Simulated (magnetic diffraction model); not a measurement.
# Magnetic neutron pattern of YbMg3

Space group P6_3/mmc (no. 194), a = 6.7130 Å, c = 5.1600 Å.

| site | atom | x | y | z |
| --- | --- | --- | --- | --- |
| 2d | Yb | 1/3 | 2/3 | 3/4 |
| 6h | Mg | 0.8356 | 0.6712 | 3/4 |

The compound is invented for this exercise: a known structure type with other elements, its cell scaled to their sizes and not relaxed.

Only Yb is taken to order (form factors of Yb3+); orders and moment sizes are assumed, and not adapted to the symmetry. Radiation: neutrons of λ = 2.41 Å, 5° to 100°; isotropic B of 0.17 Å² (Yb) and 0.32 Å² (Mg). Simulated constant-wavelength pattern: nuclear and magnetic terms add, the magnetic one as |2.695 fm × Σ f S⊥ exp(2πi Q·r) exp(−B s²)|², summed over all Q at one angle with the factor 1/(sin²θ cos θ). For collinear order S is the moment m, which repeats by lattice and centring translations R with the sign exp(−2πi k·R). Free-ion form factors, Sears's scattering lengths of 1992, no absorption; a label names one of the reflections at its angle. The strongest nuclear line in the range is 100, and lines under 0.2 are left out.

Assume the order k = (0 0 0), collinear moments along [120], 3.7 μB on Yb; signs + at (1/3, 2/3, 3/4), − at (2/3, 1/3, 1/4).

Predict the pattern, nuclear and magnetic parts apart.

| 2θ (°) | index | nuclear | magnetic |
| --- | --- | --- | --- |
| 23.93 | (1 0 0) | 4.2 | 14.0 |
| 27.01 | (0 0 1) | 0.0 | 9.7 |
| 36.39 | (1 0 1) | 14.0 | 6.2 |
| 42.08 | (1 1 0) | 6.9 | 0.0 |
| 48.98 | (2 0 0) | 21.3 | 3.2 |
| 50.72 | (1 1 1) | 0.0 | 10.4 |
| 55.69 | (0 0 2) | 23.0 | 0.0 |
| 56.82 | (2 0 1) | 100.0 | 2.0 |
| 61.46 | (1 0 2) | 1.6 | 7.5 |
| 66.51 | (2 1 0) | 2.2 | 3.5 |
| 72.19 | (1 1 2) | 5.9 | 0.0 |
| 73.17 | (2 1 1) | 7.8 | 2.2 |
| 76.90 | (3 0 0) | 2.7 | 0.0 |
| 77.29 | (2 0 2) | 21.5 | 4.1 |
| 83.25 | (3 0 1) | 0.1 | 3.4 |
| 88.95 | (0 0 3) | 0.0 | 0.9 |
| 91.78 | (2 2 0) | 36.0 | 0.0 |
| 92.16 | (2 1 2) | 3.0 | 5.5 |
| 93.87 | (1 0 3) | 3.5 | 1.2 |
| 96.72 | (3 1 0) | 1.0 | 1.8 |
| 98.06 | (2 2 1) | 0.0 | 2.6 |

The strongest magnetic line in the range is (1 0 0) at 23.93° (14.0). On top of the Lorentz factor, which all lines share, magnetic lines fade with angle because f falls: for Yb3+ it is 0.97, 0.88, 0.76 and 0.51 at sin θ/λ = 0.1, 0.2, 0.3 and 0.5 Å⁻¹, while nuclear lengths stay constant. The order has no net moment.
